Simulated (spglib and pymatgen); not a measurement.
Space group P-42m (No. 111); a = b = 6.288 Å, c = 12.775 Å, α = β = γ = 90.00°

```csv
atom,site,symmetry,x,y,z
In,4m,2..,0.0000,0.5000,0.2557
In,1d,-42m,0.5000,0.5000,0.0000
Ag,1c,-42m,0.0000,0.0000,0.5000
Te,4n,..m,0.2689,0.2689,0.6141
Te,4n,..m,0.2272,0.2272,0.1138
```

### Question
List all atoms of the conventional cell.

### Answer
14 atoms, in fractional coordinates:

```json
[
 {"atom": "In", "x": "0.0000", "y": "0.5000", "z": "0.2557"},
 {"atom": "In", "x": "0.0000", "y": "0.5000", "z": "0.7443"},
 {"atom": "In", "x": "0.5000", "y": "0.0000", "z": "0.2557"},
 {"atom": "In", "x": "0.5000", "y": "0.0000", "z": "0.7443"},
 {"atom": "In", "x": "0.5000", "y": "0.5000", "z": "0.0000"},
 {"atom": "Ag", "x": "0.0000", "y": "0.0000", "z": "0.5000"},
 {"atom": "Te", "x": "0.2689", "y": "0.2689", "z": "0.6141"},
 {"atom": "Te", "x": "0.2689", "y": "0.7311", "z": "0.3859"},
 {"atom": "Te", "x": "0.7311", "y": "0.2689", "z": "0.3859"},
 {"atom": "Te", "x": "0.7311", "y": "0.7311", "z": "0.6141"},
 {"atom": "Te", "x": "0.2272", "y": "0.2272", "z": "0.1138"},
 {"atom": "Te", "x": "0.2272", "y": "0.7728", "z": "0.8862"},
 {"atom": "Te", "x": "0.7728", "y": "0.2272", "z": "0.8862"},
 {"atom": "Te", "x": "0.7728", "y": "0.7728", "z": "0.1138"}
]
```

Coordinates from mp-569813 of the Materials Project (computed, not measured). By spglib and pymatgen, symprec 0.01 Å.
